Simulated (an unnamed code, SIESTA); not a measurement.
A SIESTA input for a self-consistent single point of Sr4N3 (P1, 7 atoms in the cell) (DFT, GGA PBEsol with spin-orbit coupling, numerical atomic orbitals TZP, PseudoDojo PBEsol fully relativistic norm-conserving potentials (rewritten from UPF to PSML)):

```
# files in the folder: Sr.psml N.psml (PseudoDojo PBEsol fully relativistic)
SystemName  Sr4N3
SystemLabel siesta

NumberOfAtoms                7
NumberOfSpecies              2
%block ChemicalSpeciesLabel
  1 38 Sr
  2 7 N
%endblock ChemicalSpeciesLabel
LatticeConstant              3.857978 Ang
%block LatticeVectors
     0.866715673   -0.498802741    0.000000000
     0.866715673    0.498802741    0.000000000
    -0.672866201    0.000000000    3.388847474
%endblock LatticeVectors
AtomicCoordinatesFormat      Bohr
%block AtomicCoordinatesAndAtomicSpecies
     5.983940991    0.019662730    9.327012264  1
     1.794606623   -0.063362938   15.429484767  1
    10.263030039   -0.001450976    4.027104616  1
    -2.330253870    0.043620204   20.841386827  1
     1.664977285    0.020619138    6.025882457  2
     6.009079998   -0.001014593   18.557694015  2
    -2.641940249   -0.018069929   12.264067581  2
%endblock AtomicCoordinatesAndAtomicSpecies

XC.functional                GGA
XC.authors                   PBEsol
PAO.BasisSize                TZP
PAO.EnergyShift              0.01 Ry
MeshCutoff                   300 Ry
%block kgrid.MonkhorstPack
    5   0   0  0.0
    0   5   0  0.0
    0   0   2  0.0
%endblock kgrid.MonkhorstPack
OccupationFunction           MP
OccupationMPOrder            0
ElectronicTemperature        1160.45 K
Spin                         spin-orbit
%block DM.InitSpin
  1 0.00 0.00 0.00
  2 0.00 0.00 0.00
  3 0.00 0.00 0.00
  4 0.00 0.00 0.00
  5 0.00 0.00 0.00
  6 0.00 0.00 0.00
  7 0.00 0.00 0.00
%endblock DM.InitSpin

MaxSCFIterations             150
SCF.Mixer.Method             Broyden
SCF.Mixer.Weight             0.2
SCF.Mixer.History            8
SCF.DM.Tolerance             1.0E-04
Diag.ParallelOverK           true
WriteForces                  true
```

Give the unnamed-code input for the same structure, mesh, smearing and functional.

This is the input that was run; spellings and numerical settings could be chosen otherwise.

Input for the unnamed code:
```yaml
crystal:
  lattice:
    - [3.343770, -1.924370, 0.000000]
    - [3.343770, 1.924370, 0.000000]
    - [-2.595903, 0.000000, 13.074099]
  atoms:
    - { symbol: Sr, position_ang: [3.166565, 0.010405, 4.935642] }
    - { symbol: Sr, position_ang: [0.949665, -0.033530, 8.164932] }
    - { symbol: Sr, position_ang: [5.430962, -0.000768, 2.131052] }
    - { symbol: Sr, position_ang: [-1.233117, 0.023083, 11.028787] }
    - { symbol: N, position_ang: [0.881068, 0.010911, 3.188760] }
    - { symbol: N, position_ang: [3.179868, -0.000537, 9.820309] }
    - { symbol: N, position_ang: [-1.398055, -0.009562, 6.489865] }
basis:
  ecutwfc: 30.9 Ry
kpoints:
  mp_grid:
    grid: [5, 5, 2]
hamiltonian:
  xc: pbesol
  pseudopotentials:
    paw: { folder: ./paw }
    kind: paw_fr
magnetization:
  noncollinear: true
  spin_orbit: true
scf:
  occupations:
    method: gaussian
    width: 0.0073 Ry
output:
  forces: true
  eigenvalues: true
  stress: true
```

Basis settings and potentials, where a program has them, do not carry over. This input uses DFT, PBEsol with spin-orbit coupling, plane waves, PAW files made with PBE. The width in Ry is rounded to four decimals.

The starting cell comes from a database of computed structures (which also holds hypothetical and non-ambient phases and stackings), without a prior relaxation at this level. Its atoms were displaced at random from the sites of space group no. 12.
